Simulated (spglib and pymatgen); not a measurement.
An unreduced description of a crystal follows.

```xyz
12
Lattice="-7.3662 9.4940 -0.7598 -6.1152 8.0735 -4.7689 -6.5242 -0.3673 -6.8085" Properties=species:S:1:pos:R:3 pbc="T T T"
Ge    -4.6347     2.3874    -3.5639
Ge    -7.8407     2.4408    -7.0347
Ge   -16.4626    15.7274    -9.5301
Ge   -13.2565    15.6740    -6.0593
Mg   -10.9633     7.7592    -7.4421
Mg   -10.1340    10.3556    -5.6519
Mg    -6.9282     3.5901    -4.7057
Mg    -8.0539     6.4513    -3.6194
Yb    -5.9485     0.3996    -5.7209
Yb    -5.2822     5.1829    -2.3051
Yb   -15.8150    12.9319   -10.7889
Yb    -9.0335     9.6418    -2.6042
```

Q: What is the symmetry of this crystal? Give space group, standard cell and sites.

A: Orthorhombic, point group mmm, Pearson symbol oP12; the primitive cell holds 12 atoms. Sites, in one of the equivalent choices of origin:

Space group Pnma (No. 62); a = 7.478 Å, b = 4.433 Å, c = 8.331 Å, α = 90.00°, β = 90.00°, γ = 90.00°

| atom | site | symmetry | x | y | z |
|---|---|---|---|---|---|
| Yb | 4c | .m. | 0.0205 | 0.2500 | 0.6801 |
| Mg | 4c | .m. | 0.1438 | 0.2500 | 0.0629 |
| Ge | 4c | .m. | 0.2669 | 0.2500 | 0.3841 |

Structure: Materials Project mp-542172, relaxed with DFT. By spglib and pymatgen, symprec 0.01 Å.
